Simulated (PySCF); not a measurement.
Gas-phase reaction: 2 CH3Cl = 2 HCl + C2H4

Method: PySCF energies plus ideal-gas RRHO corrections (1 bar). 'Table' is the NASA 1993 thermochemical table (part measured, part estimated). † marks an energy on the PBE0/def2-TZVP geometry and frequencies; other levels use their own. MP2 and CCSD(T) freeze the core. All species are closed-shell singlets. MP2 isn't extrapolated to the basis-set limit; its ΔH°(298 K) is 23.9 kJ in def2-SVP and 36.8 kJ in def2-TZVPP. CCSD(T) isn't extrapolated to the basis-set limit; its ΔH°(298 K) is 14.6 kJ in def2-SVP and 27.4 kJ in def2-TZVPP. The harmonic model lacks anharmonicity and excited electronic states, which grow with temperature; levels with a mode under 35 cm⁻¹ are left out.

```tsv
level	ΔH°(298 K), kJ	minus table	ΔG°(600 K), kJ
table	31.8	-	-44.7
BLYP/def2-TZVP†	23.2	-8.6	-53.3
CCSD(T)/def2-TZVPP†	27.4	-4.4	-49.1
MP2/def2-SVP†	23.9	-7.9	-52.5
PBE/def2-SVP	48.8	17.0	-27.5
PBE/def2-TZVP†	48.0	16.2	-28.5
PBE0/def2-TZVP	54.6	22.8	-21.8
r2SCAN/def2-TZVP†	48.5	16.7	-28.0
LDA/def2-TZVP†	72.0	40.2	-4.4
```
